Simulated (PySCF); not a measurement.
Gas-phase reaction: 2 GeH₃ + 3 Cl₂ = 2 GeH₂Cl₂ + 2 HCl

Energies from PySCF (xtb for GFN2), thermal terms from the rigid-rotor harmonic-oscillator model, ideal gas at 1 bar. † marks an energy on the PBE0/def2-TZVP geometry and frequencies; other levels use their own. MP2 freezes the core. 6-31G* has spherical d functions here. Open shells (unrestricted): GeH₃ (multiplicity 2); the rest are closed-shell singlets. GFN2 has no spin-polarisation term. Ge: all electrons, no relativistic terms. GeH₃: computed as isolated molecules; such fragments, hydroxides, amides, oligomers or adducts are transient or little studied in the gas. MP2 isn't extrapolated to the basis-set limit.

```json
[
 {"level": "GFN2-xTB", "ΔH°(298 K), kJ": "-961"},
 {"level": "HF/6-31G*", "ΔH°(298 K), kJ": "-1050"},
 {"level": "MP2/def2-TZVPP†", "ΔH°(298 K), kJ": "…"},
 {"level": "PBE/def2-SVP", "ΔH°(298 K), kJ": "…"},
 {"level": "LDA/def2-TZVP†", "ΔH°(298 K), kJ": "-1041"},
 {"level": "ωB97X-V/def2-TZVP†", "ΔH°(298 K), kJ": "…"}
]
```

Problem. Complete the blanks.

Solution. 
- MP2/def2-TZVPP†, ΔH°(298 K), kJ: -1121
- PBE/def2-SVP, ΔH°(298 K), kJ: -1031
- ωB97X-V/def2-TZVP†, ΔH°(298 K), kJ: -1070
